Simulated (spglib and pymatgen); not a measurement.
# La3InGe: one structure

The cell below is in an arbitrary setting: basis, origin, orientation and order of atoms are not standard.

```cif
data_Ge8In8La24
_chemical_formula_sum 'Ge8 In8 La24'
_space_group_name_H-M_alt 'P 1'
_space_group_IT_number 1
_cell_length_a 20.44418
_cell_length_b 21.21517
_cell_length_c 12.38337
_cell_angle_alpha 151.195
_cell_angle_beta 127.280
_cell_angle_gamma 33.299
loop_
_space_group_symop_operation_xyz
  'x, y, z'
loop_
_atom_site_label
_atom_site_type_symbol
_atom_site_fract_x
_atom_site_fract_y
_atom_site_fract_z
_atom_site_occupancy
Ge1 Ge 0.22855 0.77884 0.77832 1
Ge2 Ge 0.10125 0.13584 0.50802 1
Ge3 Ge 0.87155 0.49284 0.13532 1
Ge4 Ge 0.47195 0.89484 0.13772 1
Ge5 Ge 0.97225 0.89904 0.40542 1
Ge6 Ge 0.73545 0.37264 0.11582 1
Ge7 Ge 0.60125 0.13584 0.00802 1
Ge8 Ge 0.23095 0.37684 0.37872 1
In1 In 0.47345 0.48524 0.72962 1
In2 In 0.97495 0.48424 0.57852 1
In3 In 0.35135 0.13584 0.75812 1
In4 In 0.32335 0.78744 0.53332 1
In5 In 0.85135 0.13584 0.25812 1
In6 In 0.82285 0.78644 0.38022 1
In7 In 0.73105 0.78224 0.93062 1
In8 In 0.37745 0.48944 0.99142 1
La1 La 0.91265 0.73504 0.64882 1
La2 La 0.02015 0.80424 0.59532 1
La3 La 0.21255 0.13584 0.11932 1
La4 La 0.05095 0.01024 0.47052 1
La5 La 0.68855 0.46744 0.92692 1
La6 La 0.51185 0.53664 0.58922 1
La7 La 0.41535 0.74064 0.29672 1
La8 La 0.18495 0.47104 0.76212 1
La9 La 0.55535 0.99684 0.55572 1
La10 La 0.02015 0.53104 0.95232 1
La11 La 0.92535 0.26144 0.31932 1
La12 La 0.18375 0.74004 0.92732 1
La13 La 0.14285 0.27464 0.95822 1
La14 La 0.78515 0.00104 0.18732 1
La15 La 0.41635 0.27484 0.22952 1
La16 La 0.68935 0.73344 0.55532 1
La17 La 0.65035 0.27064 0.06172 1
La18 La 0.28695 0.53824 0.23452 1
La19 La 0.00285 0.13584 0.90962 1
La20 La 0.52015 0.80064 0.75652 1
La21 La 0.70845 0.13584 0.61522 1
La22 La 0.78795 0.53164 0.85792 1
La23 La 0.28165 0.99704 0.27982 1
La24 La 0.49635 0.13584 0.40312 1
```

### Question
Reduce this cell to its standard setting and name the space group.

### Answer
Orthorhombic, point group mm2, Pearson symbol oF160; the primitive cell holds 40 atoms. Sites, in one of the equivalent choices of origin:

Space group Fmm2 (No. 42); a = 17.4914 Å, b = 17.5340 Å, c = 16.2670 Å, α = β = γ = 90.00°

```csv
atom,site,symmetry,x,y,z
La,4a,mm2,0.0000,0.0000,0.6434
La,4a,mm2,0.0000,0.0000,0.1393
La,4a,mm2,0.0000,0.0000,0.3490
La,4a,mm2,0.0000,0.0000,0.8555
La,16e,1,0.3151,0.1175,0.1341
La,16e,1,0.1151,0.1845,0.1396
La,16e,1,0.1808,0.1180,0.3637
La,16e,1,0.1163,0.3142,0.3660
La,8c,m..,0.0000,0.1658,0.4975
La,8d,.m.,0.3324,0.0000,0.4993
In,8b,..2,0.2500,0.2500,0.0005
In,8d,.m.,0.3232,0.0000,0.2976
In,8c,m..,0.0000,0.3253,0.2037
In,8d,.m.,0.1742,0.0000,0.2027
Ge,8c,m..,0.0000,0.1205,0.0004
Ge,8d,.m.,0.1184,0.0000,0.4980
Ge,8b,..2,0.2500,0.2500,0.2506
Ge,8c,m..,0.0000,0.1785,0.3018
```

Structure: Materials Project mp-1224015, relaxed with DFT. By spglib and pymatgen, symprec 0.01 Å.
